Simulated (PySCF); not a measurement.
Gas-phase reaction: CrO₂F₂ + O₂ → CrO₃ + F₂O

Method: PySCF energies plus ideal-gas RRHO corrections (1 bar). † marks an energy on the PBE0/def2-TZVP geometry and frequencies. CCSD(T) freezes the core. Open shells (unrestricted): O₂ (multiplicity 3); the rest are closed-shell singlets. B3LYP is the form with VWN-RPA correlation. CCSD(T) isn't extrapolated to the basis-set limit. Strong static correlation: CrO₃. Warning, large T1 diagnostic: CrO₂F₂, CrO₃ (CCSD(T)/def2-SVP†).

BLYP/def2-TZVP† gives ΔH°(298 K) = 564 kJ.

Question: What do M06-2X/def2-TZVP†, CCSD(T)/def2-SVP†, B3LYP/def2-TZVP† give?

Answer: M06-2X/def2-TZVP†: 600 kJ; CCSD(T)/def2-SVP†: 581 kJ; B3LYP/def2-TZVP†: 591 kJ. For scale, ΔH°(298 K) is 564 kJ at this level, 585 kJ at ωB97M-V/def2-TZVP†, and runs from 488 to 735 kJ over the 20 levels computed.
